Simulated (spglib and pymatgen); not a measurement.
Total pair distribution g(r) of the ideal crystal, all pairs weighted alike, broadened by a Gaussian of σ = 0.08 Å:

| r (Å) | g(r) |
|---|---|
| 2.1 | 0.00 |
| 2.2 | 0.05 |
| 2.3 | 0.74 |
| 2.4 | 2.25 |
| 2.5 | 1.44 |
| 2.6 | 0.20 |
| 2.7 | 0.28 |
| 2.8 | 2.25 |
| 2.9 | 4.45 |
| 3.0 | 2.55 |
| 3.1 | 0.83 |
| 3.2 | 0.37 |
| 3.3 | 0.62 |
| 3.4 | 1.21 |
| 3.5 | 0.78 |
| 3.6 | 0.69 |
| 3.7 | 0.91 |
| 3.8 | 0.90 |
| 3.9 | 0.25 |
| 4.0 | 0.25 |
| 4.1 | 1.12 |
| 4.2 | 2.04 |
| 4.3 | 1.47 |
| 4.4 | 0.28 |
| 4.5 | 0.02 |
| 4.6 | 0.25 |
| 4.7 | 1.10 |
| 4.8 | 1.26 |
| 4.9 | 1.23 |
| 5.0 | 2.25 |
| 5.1 | 1.99 |
| 5.2 | 1.10 |
| 5.3 | 0.25 |
| 5.4 | 0.01 |
| 5.5 | 0.01 |
| 5.6 | 0.17 |
| 5.7 | 1.10 |
| 5.8 | 2.22 |
| 5.9 | 2.49 |
| 6.0 | 1.12 |

Task: Which structure gives this pair distribution?
A) Rh3(PbSe)2, R-3m, hexagonal axes (No. 166), a = b = 5.7688 Å, c = 14.6729 Å, α = β = 90.00°, γ = 120.00°
B) SbRhSe, P2₁3 (No. 198), a = b = c = 6.2614 Å, α = β = γ = 90.00°
C) PbSeO3, P2₁/m (No. 11), a = 4.5439 Å, b = 5.5366 Å, c = 6.5904 Å, α = γ = 90.00°, β = 106.66°
D) Tl4PbSe3, I4/mcm (No. 140), a = b = 8.5487 Å, c = 13.0893 Å, α = β = γ = 90.00°

Result: A, Rh3(PbSe)2, R-3m, hexagonal axes (No. 166), a = b = 5.7688 Å, c = 14.6729 Å, α = β = 90.00°, γ = 120.00°

Other candidates: PbSeO3, DFT-relaxed, Materials Project mp-20716; SbRhSe, DFT-relaxed, Materials Project mp-1102366; Tl4PbSe3, DFT-relaxed, Materials Project mp-1189804.

Coordinates from mp-1077854 of the Materials Project (computed, not measured). By spglib and pymatgen, symprec 0.01 Å.
